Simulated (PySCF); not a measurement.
Gas-phase reaction: 3 (CH3)2SiH2 + 3 H3SiCCH → 6 CH3SiH + 2 C3H6 (cyclic)

Method: PySCF energies plus ideal-gas RRHO corrections (1 bar). † marks an energy on the PBE0/def2-TZVP geometry and frequencies; other levels use their own. 6-31G* has spherical d functions here. All species are closed-shell singlets. CH3SiH: computed as isolated molecules; such fragments, hydroxides, amides, oligomers or adducts are transient or little studied in the gas.

HF/def2-TZVP† gives ΔH°(298 K) = 945 kJ.

Problem. What do M06-2X/def2-TZVP†, HF/6-31G*, PBE/def2-SVP give?

Solution. M06-2X/def2-TZVP†: 849 kJ; HF/6-31G*: 846 kJ; PBE/def2-SVP: 780 kJ. For scale, ΔH°(298 K) is 945 kJ at this level, 862 kJ at ωB97M-V/def2-TZVP†, and runs from 689 to 993 kJ over the 20 levels computed.
